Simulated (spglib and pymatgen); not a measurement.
Pr2Bi: tetragonal, a = 4.6658 Å, b = 4.6658 Å, c = 18.3340 Å, α = 90.00°, β = 90.00°, γ = 90.00°.

Task: Compute d for (1 -1 0) and (332) and their interplanar angle.

Result: d(1 -1 0) = 3.299 Å, d(332) = 1.092 Å, angle between normals 90.0°; both lie in the zone [-1 -1 3].

Task: Compute d for (210) and (321) and their interplanar angle.

Result: d(210) = 2.087 Å, d(321) = 1.291 Å, angle between normals 8.2°; both lie in the zone [1 -2 1].

Task: Give the spacings of the planes (-1 1 2) and (3 -1 2) and the angle between them.

Result: d(-1 1 2) = 3.104 Å, d(3 -1 2) = 1.457 Å, angle between normals 141.0°; both lie in the zone [2 4 -1].

The structure is the DFT-relaxed one (GGA, GGA+U or r2SCAN) of Materials Project entry mp-1077777. By spglib and pymatgen, symprec 0.01 Å.
